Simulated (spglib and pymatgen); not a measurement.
Simulated powder pattern, Cu Kα1, λ = 1.54056 Å (kinematic, ideal powder, no thermal factors, no anomalous dispersion; the 14 strongest lines at most, above 1 %, up to 2θ = 90°):

```
2θ (°)  I/Imax (%)
------  ----------
19.83           88
33.07           35
38.86          100
40.29          4.2
53.07           48
59.07           25
62.20          2.1
62.96           20
69.39          4.3
72.28           15
72.98           13
73.93          4.7
83.41           11
87.06          2.0
```

**Question.** To which candidate does the pattern belong?
(A) NaHO, P2₁/m (No. 11), a = 3.3779 Å, b = 3.3721 Å, c = 5.6069 Å, α = γ = 90.00°, β = 106.10°
(B) K2NiO2, I4/mmm (No. 139), a = b = 3.9237 Å, c = 12.7397 Å, α = β = γ = 90.00°
(C) CsHO, Cmc2₁ (No. 36), a = 4.3223 Å, b = 11.3827 Å, c = 4.5043 Å, α = β = γ = 90.00°
(D) NiH2O2, P-3m1 (No. 164), a = b = 3.1251 Å, c = 4.4734 Å, α = β = 90.00°, γ = 120.00°

**Answer.** D, NiH2O2, P-3m1 (No. 164), a = b = 3.1251 Å, c = 4.4734 Å, α = β = 90.00°, γ = 120.00°

Other candidates: CsHO, DFT-relaxed, Materials Project mp-625136; NaHO, DFT-relaxed, Materials Project mp-23940; K2NiO2, DFT-relaxed, Materials Project mp-19252.

The structure is the DFT-relaxed one (GGA, GGA+U or r2SCAN) of Materials Project entry mp-27912. Analysis: spglib and pymatgen, 0.01 Å.
